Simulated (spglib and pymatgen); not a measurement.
**Y6NiBr10 structure problem**

```
CELL_PARAMETERS angstrom
      7.26049     0.00000     0.00000
     -2.43320     8.72138     0.00000
     -1.12050    -3.25474     8.40281
ATOMIC_POSITIONS crystal
  Y  0.87730 0.95570 0.24590
  Y  0.12270 0.04430 0.75410
  Y  0.02820 0.70300 0.90660
  Y  0.97180 0.29700 0.09340
  Y  0.64170 0.86550 0.82280
  Y  0.35830 0.13450 0.17720
  Ni 0.00000 0.00000 0.00000
  Br 0.64040 0.53990 0.72510
  Br 0.35960 0.46010 0.27490
  Br 0.74200 0.91360 0.53680
  Br 0.25800 0.08640 0.46320
  Br 0.91310 0.62790 0.17770
  Br 0.08690 0.37210 0.82230
  Br 0.54890 0.18170 0.91250
  Br 0.45110 0.81830 0.08750
  Br 0.21420 0.73880 0.64750
  Br 0.78580 0.26120 0.35250
```

Compute the reciprocal basis b1, b2, b3 (a_i·b_j = 2π δ_ij).

rows in 1/Å:
```
0.8654  0.2414  0.2089
0.0000  0.7204  0.2791
0.0000  0.0000  0.7477
```

Zone volume 0.4662 Å⁻³.

Reduce the Γ-centred 8×6×6 Monkhorst–Pack mesh by symmetry and time reversal: how many points are left?

148 of 288.

Structure: Materials Project mp-1188648, relaxed with DFT. Analysis: spglib and pymatgen, 0.01 Å.
